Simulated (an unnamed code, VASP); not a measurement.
# Cross-check of CdICl (1T-CdClI, 2 layers, AB) between VASP and the unnamed code, part 2 of 2

Wanted: the spread between two codes on one cell, functional and k mesh. Of the first pair: The structure shown is the start of the unnamed-code relaxation below; VASP solves that cell, so the two are compared at the walk's first step.

VASP 6.6.1 and the unnamed code.

So far: The starting structure; the unnamed code: relaxation, PBE with D4; VASP: single point, PBE with D4, start cell, pair 1.

## (3) VASP: single point, PBE with D4, start cell, pair 1 (continued)

Level of this step: PBE with D4; plane waves and PAW (I, Cd, Cl) (VASP).

Numbers of over 12 decimals in the logs are rounded to 6 here.

OUTCAR, selected parts (step 3):

```text
ion  position               nearest neighbor table
   1  0.667  0.333  0.416-   3 2.78   3 2.78   3 2.78
   2  0.000  0.000  0.534-   4 2.78   4 2.78   4 2.78
   3  0.000  0.000  0.447-   5 2.54   5 2.54   5 2.54   1 2.78   1 2.78   1 2.78
   4  0.333  0.667  0.565-   6 2.54   6 2.54   6 2.54   2 2.78   2 2.78   2 2.78
   5  0.333  0.667  0.466-   3 2.54   3 2.54   3 2.54
   6  0.667  0.333  0.584-   4 2.54   4 2.54   4 2.54

  LATTYP: Found a hexagonal cell.
 ALAT       =     4.1200000000
 C/A-ratio  =    11.3492240291

 Subroutine GETGRP returns: Found  6 space group operations
 (whereof  6 operations were pure point group operations)

The static configuration has the point symmetry C_3v.

 Found     10 irreducible k-points:

   k-points           NKPTS =     10   k-points in BZ     NKDIM =     10   number of bands    NBANDS=     32

   dimension x,y,z NGX =    28 NGY =   28 NGZ =  320
   dimension x,y,z NGXF=    56 NGYF=   56 NGZF=  640

   ENCUT  =  400.0 eV  29.40 Ry    5.42 a.u.   6.72  6.72 76.25*2*pi/ulx,y,z

   NELECT =      52.0000    total number of electrons

 k-points in reciprocal lattice and weights: Automatic mesh
   0.00000000  0.00000000  0.00000000       0.016
   0.12500000  0.00000000  0.00000000       0.094
   0.25000000  0.00000000  0.00000000       0.094
   0.37500000  0.00000000  0.00000000       0.094
   0.50000000  0.00000000  0.00000000       0.047
   0.12500000  0.12500000  0.00000000       0.094
   0.25000000  0.12500000  0.00000000       0.188
   0.37500000  0.12500000  0.00000000       0.188
   0.25000000  0.25000000  0.00000000       0.094
   0.37500000  0.25000000  0.00000000       0.094

 dipolmoment           0.000000      0.000000     -0.057296 electrons x Angstroem

 average (electrostatic) potential at core
       1 -98.6223       2 -99.0244       3 -44.7661       4 -45.1530       5 -98.9728
       6 -99.3602

 E-fermi :  -2.8010

 k-point     1 :       0.0000    0.0000    0.0000
  band No.  band energies     occupation
    ...
     22      -4.9525      2.00000
     23      -4.4786      2.00000
     24      -4.4786      2.00000
     25      -4.0770      2.00000
     26      -4.0770      2.00000
     27      -1.5249      0.00000
     28      -0.7809      0.00000
     29       0.4916      0.00000
     30       0.9481      0.00000
     31       1.4053      0.00000
    ...

 k-point     2 :       0.1250    0.0000    0.0000
  band No.  band energies     occupation
    ...
     22      -4.9485      2.00000
     23      -4.8317      2.00000
     24      -4.4830      2.00000
     25      -4.4654      2.00000
     26      -4.0823      2.00000
     27      -1.1087      0.00000
     28      -0.4622      0.00000
     29       0.7933      0.00000
     30       1.2657      0.00000
     31       1.5205      0.00000
    ...

 k-point     3 :       0.2500    0.0000    0.0000
  band No.  band energies     occupation
    ...
     22      -5.3468      2.00000
     23      -4.9997      2.00000
     24      -4.6559      2.00000
     25      -4.5029      2.00000
     26      -4.0981      2.00000
     27      -0.6492      0.00000
     28      -0.1993      0.00000
     29       0.7139      0.00000
     30       1.3345      0.00000
     31       2.2053      0.00000
    ...

  DFT-D4 for vdW energy calculation

  Edisp (eV):   -1.71802

  Total      12.33540    12.33540    11.53301     0.00000     0.00000    -0.00000
  in kB      28.75248    28.75249    26.88219     0.00000     0.00000    -0.00000
  external pressure =       28.13 kB  Pullay stress =        0.00 kB

  energy-cutoff  :      400.00
  volume of cell :      687.37
      direct lattice vectors                 reciprocal lattice vectors
     4.120000000  0.000000000  0.000000000     0.242718447  0.140133547  0.000000000
    -2.060000000  3.568025000  0.000000000     0.000000000  0.280267095  0.000000000
     0.000000000  0.000000000 46.758803000     0.000000000  0.000000000  0.021386347

 POSITION                                       TOTAL-FORCE (eV/Angst)
 -----------------------------------------------------------------------------------
      2.06000      1.18934     19.45000         0.000000     -0.000000     -2.609770
      0.00000      0.00000     24.97940         0.000000     -0.000000     -2.601690
      0.00000      0.00000     20.88497         0.000000     -0.000000      0.170447
      0.00000      2.37868     26.41438        -0.000000     -0.000000      0.074032
      0.00000      2.37868     21.77940        -0.000000     -0.000000      2.452105
      2.06000      1.18934     27.30880         0.000000      0.000000      2.514877
 -----------------------------------------------------------------------------------
    total drift:                                0.000000     -0.000058     -0.000060

  FREE ENERGIE OF THE ION-ELECTRON SYSTEM (eV)
  ---------------------------------------------------
  free  energy   TOTEN  =       -12.6769474822 eV

  energy  without entropy=      -12.6769474822  energy(sigma->0) =      -12.67694748

 vacuum level on the upper side and lower side of the slab         1.718         2.423

 total charge
# of ion       s       p       d       tot
------------------------------------------
    1        1.515   2.857   0.025   4.398
    2        1.516   2.857   0.026   4.399
    3        0.387   0.322   9.611  10.320
    4        0.388   0.321   9.610  10.320
    5        1.610   3.555   0.000   5.165
    6        1.609   3.554   0.000   5.162
--------------------------------------------------
tot          7.025  13.466  19.272  39.764

[... 3 further parts left out ...]
```

## (4) Comparison

Known differences besides the potentials themselves: the unnamed code cuts the interaction across the vacuum, VASP repeats the sheet with a dipole correction (LDIPOL); the data sets hold 88 valence electrons in the unnamed code (on its default PAW (the set named soft_2) files) and 52 in VASP; the cutoff is 420 eV in the unnamed code and 400 eV in VASP. Total energies have different zeros and are not compared.

Forces (eV/Å; atoms numbered as in POSCAR):

```csv
atom,"unnamed code x, y, z","VASP x, y, z"
I1,"0.000, 0.000, -2.569","0.000, 0.000, -2.610"
I2,"0.000, 0.000, -2.566","0.000, 0.000, -2.602"
Cd3,"0.000, 0.000, 0.183","0.000, 0.000, 0.170"
Cd4,"0.000, 0.000, 0.081","0.000, 0.000, 0.074"
Cl5,"0.000, 0.000, 2.406","0.000, 0.000, 2.452"
Cl6,"0.000, 0.000, 2.466","0.000, 0.000, 2.515"
```

The forces differ by 21 meV/Å r.m.s., which is 1.7 % of the r.m.s. force of 1.201 eV/Å (both taken over all components). Where the cell holds vacuum, a pressure given here is an average over it and none of the material.

## (5) the unnamed code: relaxation, PBE with D4

This run makes the geometry at which the two programs are then compared.

The structure compared here is the end of the unnamed-code relaxation.

This is the run of step 2 again, met here at its other cell.

## (6) VASP: single point, PBE with D4, relaxed cell, pair 2

The same cell, functional, mesh and smearing now go to VASP, with its own data sets.

The input, INCAR:

```
SYSTEM = CdICl
PREC = Accurate
ENCUT = 400
EDIFF = 1E-06
NELM = 120
ISMEAR = -1
SIGMA = 0.05
LREAL = .FALSE.
ALGO = Normal
GGA = PE
IVDW = 13
NBANDS = 32
LORBIT = 11
LWAVE = .FALSE.
LCHARG = .FALSE.
ISIF = 2
LDIPOL = .TRUE.
IDIPOL = 3
DIPOL = 0.5 0.5 0.502
LVHAR = .TRUE.
LASPH = .TRUE.
GGA_COMPAT = .FALSE.
EFERMI = MIDGAP
NELMDL = -8
KPAR = 2
```

The input, POSCAR:

```
CdICl
1.0
    4.0758310430      0.0000000000      0.0000000000
   -2.0379155215      3.5297732248      0.0000000000
    0.0000000000      0.0000000000     46.7588025822
I Cd Cl
2 2 2
Direct
    0.6666666667      0.3333333333      0.3989649109
    0.0000000000      0.0000000000      0.5343774212
    0.0000000000      0.0000000000      0.4374678717
    0.3333333333      0.6666666667      0.5727601520
    0.3333333333      0.6666666667      0.4662308918
    0.6666666667      0.3333333333      0.6017590763
```

The input, KPOINTS:

```
Automatic mesh
0
Gamma
8 8 1
0 0 0
```

Potentials, in the order of the species: I, Cd and Cl (PBE family, release 64).

Command:

```sh
$ mpirun -np 2 vasp_std
```

The program printed:

```text
[... set-up lines as in an earlier step ...]
 entering main loop
       N       E                     dE             d eps       ncg     rms          rms(c)
DAV:   1     0.439716365025E+03    0.43972E+03   -0.15635E+04   664   0.965E+02
DAV:   2     0.472139838164E+02   -0.39250E+03   -0.38248E+03   896   0.242E+02
DAV:   3    -0.121404049252E+02   -0.59354E+02   -0.59013E+02   696   0.103E+02
DAV:   4    -0.140078036469E+02   -0.18674E+01   -0.18632E+01   840   0.201E+01
[...]
DAV:  25    -0.129553087161E+02   -0.27538E-05   -0.31608E-07   528   0.234E-03    0.209E-03
DAV:  26    -0.129553101155E+02   -0.13994E-05   -0.17716E-07   520   0.172E-03    0.170E-03
DAV:  27    -0.129553105624E+02   -0.44692E-06   -0.35869E-08   480   0.763E-04
   1 F= -.14533593E+02 E0= -.14533593E+02  d E =-.417589E-09
```

OUTCAR, selected parts (step 6):

```text
  Edisp (eV):   -1.57828

  Total      -0.11863    -0.11863    -0.12947     0.00000     0.00000    -0.00000
  in kB      -0.28254    -0.28254    -0.30836     0.00000     0.00000    -0.00000
  external pressure =       -0.29 kB  Pullay stress =        0.00 kB

 POSITION                                       TOTAL-FORCE (eV/Angst)
 -----------------------------------------------------------------------------------
      2.03792      1.17659     18.65512        -0.000000      0.000000     -0.021285
      0.00000      0.00000     24.98685         0.000000     -0.000000     -0.016932
      0.00000      0.00000     20.45547        -0.000000      0.000000     -0.010103
     -0.00000      2.35318     26.78158        -0.000000      0.000000     -0.003614
     -0.00000      2.35318     21.80040        -0.000000      0.000000      0.024807
      2.03792      1.17659     28.13753        -0.000000      0.000000      0.027127
 -----------------------------------------------------------------------------------
    total drift:                               -0.000000      0.000000     -0.001142

  FREE ENERGIE OF THE ION-ELECTRON SYSTEM (eV)
  ---------------------------------------------------
  free  energy   TOTEN  =       -14.5335934065 eV

  energy  without entropy=      -14.5335934060  energy(sigma->0) =      -14.53359341

[... 1 part as in an earlier step ...]

[... 2 further parts left out ...]
[key lines of the parts left out:]
E-fermi :  -2.9422
```

## (7) Comparison

What differs besides the data sets and the points named for the pairs above, as far as they apply: the data sets hold 88 valence electrons in the unnamed code (on its default PAW (the set named soft_2) files) and 52 in VASP. Total energies have different zeros and are not compared.

The two programs side by side:

| quantity | unnamed code | VASP | difference |
| --- | --- | --- | --- |
| gap on the k mesh (eV) | 1.941 | 1.939 | +0.002 |

The largest component of a force difference here is 28 meV/Å. A gap on the mesh is an upper bound, since the band edges may lie between its points. Where the cell holds vacuum, a pressure given here is an average over it and none of the material.

## (8) Results

```yaml
r_m_s_force_difference_single_point_pbe_with_d4_start_cell_pair_1: 1.7 % of the r.m.s. force
difference_in_gap_on_the_k_mesh_single_point_pbe_with_d4_relaxed_cell_pair_2: 0.0023 eV
r_m_s_force_difference_single_point_pbe_with_d4_relaxed_cell_pair_2: 12 meV/Å
```

The r.m.s. force difference is 12 meV/Å (single point, PBE with D4, relaxed cell, pair 2), at about the 12 meV/Å picked in this series as the mark of a large difference. The data sets hold unlike numbers of valence electrons (88 in the unnamed code and 52 in VASP), so part of the differences may come from the potentials. Such differences can come from data sets, numerical settings and the points named under the comparisons, not from the functional's error against experiment.

[Lines on the potential files, build, host, timing and source positions are cut from VASP's logs without a mark.]

[Logs are printed without paths, hosts, clocks, repeated set-up lines and the standing remarks that a program may print on its own settings, such as how far it seeks lower states.]

[Hosts, paths, dates, database ids (printed as entryN), source tags and the programs' standing remarks are cut or masked in the printed files.]

[VASP runs that did not converge can be left out without a line of their own.]
